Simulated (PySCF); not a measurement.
Gas-phase reaction: 2 TeO2 + 2 H2O → 2 H2Te + 3 O2

Computed with PySCF (xtb for GFN2) and rigid-rotor harmonic-oscillator thermochemistry at 1 bar. † marks an energy on the PBE0/def2-TZVP geometry and frequencies; other levels use their own. MP2 freezes the core. Open shells (unrestricted): O2 (multiplicity 3); the rest are closed-shell singlets. GFN2 has no spin-polarisation term. Te: scalar-relativistic def2 core potential, no spin-orbit coupling. MP2 isn't extrapolated to the basis-set limit; its ΔH°(298 K) is 538.9 kJ in def2-SVP and 855.7 kJ in def2-TZVPP. The harmonic model lacks anharmonicity and excited electronic states, which grow with temperature; levels with a mode under 35 cm⁻¹ are left out.

```csv
level,"ΔE electronic, kJ","ΔH°(298 K), kJ","ΔS°(298 K), J/K","ΔG°(600 K), kJ"
BLYP/def2-TZVP†,734,693,150,603
GFN2-xTB,1452,1415,148,1326
HF/def2-TZVP†,253,212,150,122
M06-2X/def2-TZVP†,662,621,150,531
MP2/def2-SVP†,580,539,150,449
MP2/def2-TZVPP†,897,856,150,766
PBE/def2-TZVP†,727,686,150,596
PBE0/def2-QZVP†,681,640,150,550
PBE0/def2-SVP†,378,337,150,247
PBE0/def2-TZVP,629,588,150,498
LDA/def2-TZVP†,806,765,150,675
```
ΔH° is lowest at HF/def2-TZVP† and highest at GFN2-xTB. No reference value is set beside these.
